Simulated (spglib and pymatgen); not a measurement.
```cif
data_B16La8Os16
_chemical_formula_sum 'La8 B16 Os16'
_space_group_name_H-M_alt 'Fddd :1'
_space_group_IT_number 70
_space_group_name_Hall 'F 2 2 -1d'
_cell_length_a 6.58415
_cell_length_b 9.18713
_cell_length_c 10.19380
_cell_angle_alpha 90.000
_cell_angle_beta 90.000
_cell_angle_gamma 90.000
loop_
_space_group_symop_operation_xyz
  'x, y, z'
  '-x, -y, z'
  'x, -y, -z'
  '-x, y, -z'
  '-x+1/4, -y+1/4, -z+1/4'
  'x+1/4, y+1/4, -z+1/4'
  '-x+1/4, y+1/4, z+1/4'
  'x+1/4, -y+1/4, z+1/4'
  'x, y+1/2, z+1/2'
  '-x, -y+1/2, z+1/2'
  'x, -y+1/2, -z+1/2'
  '-x, y+1/2, -z+1/2'
  '-x+1/4, -y+3/4, -z+3/4'
  'x+1/4, y+3/4, -z+3/4'
  '-x+1/4, y+3/4, z+3/4'
  'x+1/4, -y+3/4, z+3/4'
  'x+1/2, y, z+1/2'
  '-x+1/2, -y, z+1/2'
  'x+1/2, -y, -z+1/2'
  '-x+1/2, y, -z+1/2'
  '-x+3/4, -y+1/4, -z+3/4'
  'x+3/4, y+1/4, -z+3/4'
  '-x+3/4, y+1/4, z+3/4'
  'x+3/4, -y+1/4, z+3/4'
  'x+1/2, y+1/2, z'
  '-x+1/2, -y+1/2, z'
  'x+1/2, -y+1/2, -z'
  '-x+1/2, y+1/2, -z'
  '-x+3/4, -y+3/4, -z+1/4'
  'x+3/4, y+3/4, -z+1/4'
  '-x+3/4, y+3/4, z+1/4'
  'x+3/4, -y+3/4, z+1/4'
loop_
_atom_site_label
_atom_site_type_symbol
_atom_site_symmetry_multiplicity
_atom_site_Wyckoff_symbol
_atom_site_fract_x
_atom_site_fract_y
_atom_site_fract_z
_atom_site_occupancy
La1 La 8 a 0.00000 0.00000 0.00000 1
B1 B 16 f 0.00000 0.31911 0.00000 1
Os1 Os 16 g 0.00000 0.00000 0.36316 1
```

Task: Which lines does a powder of this crystal give with Cu Kα1 radiation (λ = 1.54056 Å)?

Result: Simulated powder pattern, Cu Kα1, λ = 1.54056 Å (kinematic, ideal powder, no thermal factors, no anomalous dispersion; the 30 strongest lines at most, above 1 %, up to 2θ = 90°):

```csv
2θ (°),d (Å),I/Imax (%),hkl
18.71,4.738,23,(111)
31.15,2.869,96,(113)
32.35,2.765,3.9,(202)
33.46,2.676,100,(220)
35.19,2.548,7.9,(004)
39.19,2.297,34,(040)
41.99,2.150,47,(133)
47.70,1.905,12,(115)
49.34,1.845,16,(224)
50.45,1.808,26,(313)
53.68,1.706,5.9,(044)
55.80,1.646,13,(400)
55.90,1.643,8.3,(135)
57.82,1.593,7.0,(026)
58.38,1.579,18,(333)
58.78,1.570,16,(153)
61.35,1.510,6.8,(206)
62.99,1.474,5.1,(315)
67.40,1.388,15,(260)
70.02,1.343,4.3,(335)
70.30,1.338,13,(440)
72.58,1.301,8.6,(353)
74.39,1.274,4.3,(008)
75.26,1.262,6.9,(246)
78.53,1.217,7.2,(513)
79.58,1.204,7.2,(173)
84.06,1.150,12,(228)
84.57,1.145,5.0,(426)
85.05,1.140,6.5,(533)
87.47,1.114,5.6,(048)
```

Coordinates from mp-1095136 of the Materials Project (computed, not measured). By spglib and pymatgen, symprec 0.01 Å.
